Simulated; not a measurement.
**Habitual settings against a tight run: Na3MoO3F3 (P1, 10 atoms in the cell)**

Self-consistent single point.

```xyz
10
Lattice="2.7835 1.6070 4.8354 -2.7835 1.6070 4.8354 0.0000 -3.2141 4.8354" Properties=species:S:1:pos:R:3 pbc="T T T"
Na    -0.0150     0.0291     3.2339
Na     0.0096     0.0164     7.3914
Na     0.0272    -0.0036    10.5561
Mo     0.0137     0.0144    -0.0056
O     -0.5891     1.7441     8.9462
O     -1.2039    -1.4267     8.9812
O      1.8330    -0.3557     8.9464
F      0.6080    -1.8517     6.3799
F      1.2738     1.4583     6.3467
F     -1.9572     0.3754     6.3267
```

Method of the run: PBEsol, default PAW files made with PBE (plane waves).

Base settings: basis.ecutwfc = 420 eV; kpoints.mp_grid.grid = 5 5 5; hamiltonian.xc = pbesol; hamiltonian.pseudopotentials = {kind: paw} (the program's default PAW files); scf.occupations.method = fixed.

Tight run (finer mesh or higher cutoff; not a proven limit): basis.ecutwfc: 420 eV → 590 eV; kpoints.mp_grid.grid: 5 5 5 → 7 7 7; scf.convergence.dr2_threshold: default (1e-07 eV) → 1e-09 eV. It gave top of the valence band (on the code's own zero) 3.07 eV; gap on the k-point mesh 4.16 eV; pressure 2.93 GPa; largest force (vector length) 2.189 eV/Å.

Quick runs, as changes from the base:
- A: the base itself
- B: basis.ecutwfc: 420 eV → 295 eV; kpoints.mp_grid.grid: 5 5 5 → 4 4 4; kpoints.mp_grid.shift: default → 0.5 0.5 0.5; scf.convergence.dr2_threshold: default (1e-07 eV) → 0.001 eV
- C: basis.ecutwfc: 420 eV → 250 eV; kpoints.mp_grid.grid: 5 5 5 → 3 3 3; scf.convergence.dr2_threshold: default (1e-07 eV) → 0.001 eV
- D: basis.ecutwfc: 420 eV → 210 eV; kpoints.mp_grid.grid: 5 5 5 → 2 2 2; kpoints.mp_grid.shift: default → 0.5 0.5 0.5
- E: basis.ecutwfc: 420 eV → 250 eV; kpoints.mp_grid.grid: 5 5 5 → 6 6 6

Gaps are read on each run's own mesh, which may miss the band edges.

The count of work is k-points × plane waves × bands × iterations; it is no time. 

Pressures in the table are the program's without its Pulay estimate, at a fixed set of plane waves; the tight run's value above holds the estimate.

The starting cell comes from a database of computed structures (which also holds hypothetical and non-ambient phases and stackings), without a prior relaxation at this level. Its atoms were displaced at random from the sites of space group no. 146. In the base run, forces exceed 1 eV/Å.

```csv
run,energy less tight (meV/atom),pressure less tight (GPa),largest miss in a force vector (eV/Å),gap on the mesh less tight (eV),count of work / tight
A,3.7,-0.56,0.002,0.007,0.15
B,410.9,-31.48,0.102,0.023,0.033
C,1574.7,-93.28,1.101,0.056,0.011
D,4787.8,-224.04,3.118,0.023,0.0042
E,1591.0,-94.06,1.120,0.052,0.15
```

Among the runs at the tight run's level, the energy misses run from 3.7 to 4787.8 meV/atom.

Left out of this page: 1 run of the series outside the window shown, repeating another row's setting, or not comparable.

Keys are those of the program.
